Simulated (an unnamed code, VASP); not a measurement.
# In2SeS in two plane-wave programs, part 2 of 2

Aim: how closely do two programs agree when they are given the same cell, functional and k mesh? Of the first pair: The structure shown is the start of the unnamed-code relaxation below; VASP solves that cell, so the two are compared at the walk's first step.

VASP 6.6.1 and the unnamed code.

So far: The structure; the unnamed code: relaxation, revPBE; VASP: single point, revPBE, start cell, pair 1.

## (3) VASP: single point, revPBE, start cell, pair 1 (continued)

Level of this step: revPBE; plane waves and PAW (In_d, Se, S) (VASP).

Numbers of over 12 decimals in the logs are rounded to 6 here.

From OUTCAR (step 3):

```text
ion  position               nearest neighbor table
   1  0.000  0.000  0.319-   4 2.51   2 2.67   3 2.71   3 2.71   2 3.65   2 3.65
   2  0.767  0.233  0.321-   3 2.51   1 2.67   4 2.71   4 2.71   1 3.65   1 3.65
   3  0.592  0.408  0.270-   2 2.51   1 2.71   1 2.71
   4  0.175  0.825  0.371-   1 2.51   2 2.71   2 2.71

  LATTYP: Found a base centered orthorhombic cell.
 ALAT       =     4.0041125839
 B/A-ratio  =     2.8554270736
 C/A-ratio  =     7.4503304727

 Subroutine GETGRP returns: Found  2 space group operations
 (whereof  2 operations were pure point group operations)

The static configuration has the point symmetry C_1h.

 Found     13 irreducible k-points:

   k-points           NKPTS =     13   k-points in BZ     NKDIM =     13   number of bands    NBANDS=     25

   dimension x,y,z NGX =    40 NGY =   40 NGZ =  196
   dimension x,y,z NGXF=    80 NGYF=   80 NGZF=  392

   ENCUT  =  400.0 eV  29.40 Ry    5.42 a.u.   9.88  9.88 48.65*2*pi/ulx,y,z

   NELECT =      38.0000    total number of electrons

 k-points in reciprocal lattice and weights: Automatic mesh
   0.00000000  0.00000000  0.00000000       0.028
   0.16666667 -0.00000000  0.00000000       0.111
   0.33333333 -0.00000000  0.00000000       0.111
   0.50000000 -0.00000000  0.00000000       0.056
   0.16666667  0.16666667  0.00000000       0.056
   0.33333333  0.16666667  0.00000000       0.111
   0.50000000  0.16666667  0.00000000       0.111
  -0.33333333  0.16666667  0.00000000       0.111
  -0.16666667  0.16666667  0.00000000       0.056
   0.33333333  0.33333333  0.00000000       0.056
   0.50000000  0.33333333  0.00000000       0.111
  -0.33333333  0.33333333  0.00000000       0.056
   0.50000000  0.50000000  0.00000000       0.028

 dipolmoment           0.000000      0.000000      0.058088 electrons x Angstroem

 average (electrostatic) potential at core
       1-104.9399       2-104.9440       3 -61.5512       4 -94.5394

 E-fermi :  -3.2012

 k-point     1 :       0.0000    0.0000    0.0000
  band No.  band energies     occupation
    ...
     15      -6.9736      2.00000
     16      -5.4556      2.00000
     17      -5.3781      2.00000
     18      -4.7409      2.00000
     19      -4.5405      2.00000
     20      -2.2137      0.00000
     21      -1.5193      0.00000
     22       0.2581      0.00000
     23       0.3977      0.00000
     24       1.0258      0.00000
    ...

 k-point     2 :       0.1667   -0.0000    0.0000
  band No.  band energies     occupation
    ...
     15      -6.7294      2.00000
     16      -6.1779      2.00000
     17      -5.4783      2.00000
     18      -5.0144      2.00000
     19      -4.6759      2.00000
     20      -1.9130      0.00000
     21      -0.9653      0.00000
     22      -0.7345      0.00000
     23       0.8479      0.00000
     24       1.3594      0.00000
    ...

 k-point     3 :       0.3333   -0.0000    0.0000
  band No.  band energies     occupation
    ...
     15      -6.8845      2.00000
     16      -6.1154      2.00000
     17      -5.8291      2.00000
     18      -5.4164      2.00000
     19      -4.8472      2.00000
     20      -1.8114      0.00000
     21      -1.3458      0.00000
     22      -0.1678      0.00000
     23       0.9910      0.00000
     24       1.6224      0.00000
    ...

  Total        2.7122595      1.0115958      1.5669699     -0.6788487     -0.6696438      1.9121196
  in kB        6.3636512      2.3734612      3.6765103     -1.5927518     -1.5711549      4.4863194
  external PRESSURE =       4.1378742 kB  Pullay stress =       0.0000000 kB

  energy-cutoff  :      400.00
  volume of cell :      682.87
      direct lattice vectors                 reciprocal lattice vectors
     6.057160000  0.000000000  0.000000000     0.165093872  0.206797968  0.000000000
    -4.733691000  3.779067000  0.000000000     0.000000000  0.264615578  0.000000000
     0.000000000  0.000000000 29.831962000     0.000000000  0.000000000  0.033521094

 POSITION                                       TOTAL-FORCE (eV/Angst)
 -----------------------------------------------------------------------------------
      0.00000      0.00000      9.52681         1.071980     -0.375418     -0.242342
      3.53898      0.88189      9.56893        -0.727576      0.254805      1.612962
      1.65566      1.54145      8.03988        -0.819130      0.286868     -1.208347
     -2.85038      3.11951     11.05586         0.474727     -0.166254     -0.162274
 -----------------------------------------------------------------------------------
    total drift:                                0.000357     -0.000153      0.000282

  FREE ENERGIE OF THE ION-ELECTRON SYSTEM (eV)
  ---------------------------------------------------
  free  energy   TOTEN  =       -13.3185079680 eV

  energy  without entropy=      -13.3185079676  energy(sigma->0) =      -13.31850797

 vacuum level on the upper side and lower side of the slab         1.810         1.351

 total charge
# of ion       s       p       d       tot
------------------------------------------
    1        0.862   0.653   9.886  11.401
    2        0.866   0.640   9.885  11.391
    3        1.465   2.378   0.023   3.866
    4        1.354   2.331   0.000   3.685
--------------------------------------------------
tot          4.547   6.002  19.793  30.343

[... 3 further parts left out ...]
```

## (4) Side by side

Known differences besides the potentials themselves: the unnamed code cuts the interaction across the vacuum, VASP repeats the sheet with a dipole correction (LDIPOL); the data sets hold 48 valence electrons in the unnamed code (on its default PAW (the set named soft_2) files) and 38 in VASP; the cutoff is 420 eV in the unnamed code and 400 eV in VASP; the unnamed code makes its cores anew for this functional, VASP keeps those of its PBE data sets. Total energies have different zeros and are not compared.

Forces (eV/Å; atoms numbered as in POSCAR):

| atom | unnamed code x, y, z | VASP x, y, z |
| --- | --- | --- |
| In1 | 1.070, -0.375, -0.251 | 1.072, -0.375, -0.242 |
| In2 | -0.732, 0.256, 1.606 | -0.728, 0.255, 1.613 |
| Se3 | -0.816, 0.286, -1.194 | -0.819, 0.287, -1.208 |
| S4 | 0.478, -0.168, -0.162 | 0.475, -0.166, -0.162 |

The forces differ by 5.7 meV/Å r.m.s., which is 0.7 % of the r.m.s. force of 0.766 eV/Å (both taken over all components). Where the cell holds vacuum, a pressure given here is an average over it and none of the material.

## (5) the unnamed code: relaxation, revPBE

This run makes the geometry at which the two programs are then compared.

The structure compared here is the end of the unnamed-code relaxation.

This is the run of step 2 again, met here at its other cell.

## (6) VASP: single point, revPBE, relaxed cell, pair 2

The same cell, functional, mesh and smearing now go to VASP, with its own data sets.

Contents of INCAR:

```
SYSTEM = In2SeS
PREC = Accurate
ENCUT = 400
EDIFF = 1E-06
NELM = 120
ISMEAR = -1
SIGMA = 0.05
LREAL = .FALSE.
ALGO = Normal
GGA = RE
NBANDS = 25
LORBIT = 11
LWAVE = .FALSE.
LCHARG = .FALSE.
ISIF = 2
LDIPOL = .TRUE.
IDIPOL = 3
DIPOL = 0.5 0.5 0.32
LVHAR = .TRUE.
LASPH = .TRUE.
GGA_COMPAT = .FALSE.
EFERMI = MIDGAP
NELMDL = -8
```

Contents of POSCAR:

```
In2SeS
1.0
    5.9875031393      0.0708323047      0.0000000000
   -4.6350622015      3.7909641843      0.0000000000
    0.0000000000      0.0000000000     29.8319624801
In Se S
2 1 1
Direct
    0.0056466602      0.9943533398      0.3107253195
    0.7605280428      0.2394719572      0.3326281439
    0.5983789791      0.4016210209      0.2638505605
    0.1687206179      0.8312793821      0.3730160088
```

Contents of KPOINTS:

```
Automatic mesh
0
Gamma
6 6 1
0 0 0
```

PAW data sets: In_d, Se and S (PBE family, release 64).

On the command line:

```console
$ mpirun -np 1 vasp_std
```

Output:

```text
[banner, memory and clock lines left out]
running    1 mpi-ranks, on    1 nodes
[...]
[... a notice as in an earlier step ...]

 LDA part: xc-table for (Slater+PW92), standard interpolation
 POSCAR, INCAR and KPOINTS ok, starting setup
[...]
entering main loop
       N       E                     dE             d eps       ncg     rms          rms(c)
DAV:   1     0.240378866603E+03    0.24038E+03   -0.12750E+04   882   0.883E+02
DAV:   2     0.166827534586E+02   -0.22370E+03   -0.21979E+03   778   0.259E+02
DAV:   3    -0.137754718431E+02   -0.30458E+02   -0.30303E+02   863   0.103E+02
DAV:   4    -0.144753263056E+02   -0.69985E+00   -0.69868E+00   836   0.208E+01
[...]
DAV:  26    -0.137482169984E+02   -0.11244E-05   -0.12059E-08   620   0.170E-03    0.326E-04
DAV:  27    -0.137482183512E+02   -0.13528E-05   -0.23455E-08   560   0.841E-04    0.132E-04
DAV:  28    -0.137482186286E+02   -0.27747E-06   -0.15551E-09   604   0.460E-04
   1 F= -.13748219E+02 E0= -.13748219E+02  d E =-.387912E-08
```

Hardware: 1 MPI rank of AMD EPYC 7B13 (Zen 3), shared host.

Parts of OUTCAR (step 6):

```text
  Total       -0.0282248     -0.0576816     -0.0344976     -0.0117582      0.0016106     -0.0045990
  in kB       -0.0658306     -0.1345346     -0.0804610     -0.0274244      0.0037565     -0.0107265
  external PRESSURE =      -0.0936088 kB  Pullay stress =       0.0000000 kB

 POSITION                                       TOTAL-FORCE (eV/Angst)
 -----------------------------------------------------------------------------------
     -4.57508      3.76996      9.26955        -0.002065      0.000723      0.006101
      3.44370      0.96170      9.92295        -0.004237      0.001484      0.004891
      1.72126      1.56492      7.87118         0.003971     -0.001391     -0.009733
     -2.84282      3.16330     11.12780         0.002331     -0.000816     -0.001259
 -----------------------------------------------------------------------------------
    total drift:                                0.001717     -0.000602     -0.000368

  FREE ENERGIE OF THE ION-ELECTRON SYSTEM (eV)
  ---------------------------------------------------
  free  energy   TOTEN  =       -13.7482186286 eV

  energy  without entropy=      -13.7482186248  energy(sigma->0) =      -13.74821863

[... 1 part as in an earlier step ...]

[... 2 further parts left out ...]
[key lines of the parts left out:]
E-fermi :  -3.0850
```

## (7) Differences

What differs besides the data sets and the points named for the pairs above, as far as they apply: the data sets hold 48 valence electrons in the unnamed code (on its default PAW (the set named soft_2) files) and 38 in VASP. Total energies have different zeros and are not compared.

Both answers:

| quantity | unnamed code | VASP | difference |
| --- | --- | --- | --- |
| gap on the k mesh (eV) | 1.800 | 1.794 | +0.006 |

The largest component of a force difference here is 11 meV/Å. A gap on the mesh is an upper bound, since the band edges may lie between its points. Where the cell holds vacuum, a pressure given here is an average over it and none of the material.

## (8) What came out

```json
{"r.m.s. force difference (single point, revPBE, start cell, pair 1)": "0.74 % of the r.m.s. force", "difference in gap on the k mesh (single point, revPBE, relaxed cell, pair 2)": "0.0060 eV"}
```

In words: The r.m.s. force difference is 0.74 % of the r.m.s. force (single point, revPBE, start cell, pair 1), within the 3 % picked in this series as the mark of a large difference. The data sets hold unlike numbers of valence electrons (48 in the unnamed code and 38 in VASP), so part of the differences may come from the potentials. How closely two codes agree says nothing of how well the functional describes the real material.

[Lines on the potential files, build, host, timing and source positions are cut from VASP's logs without a mark.]

[Logs are printed without paths, hosts, clocks, repeated set-up lines and the standing remarks that a program may print on its own settings, such as how far it seeks lower states.]

[Hosts, paths, dates, database ids (printed as entryN), source tags and the programs' standing remarks are cut or masked in the printed files.]

[VASP runs that did not converge can be left out without a line of their own.]
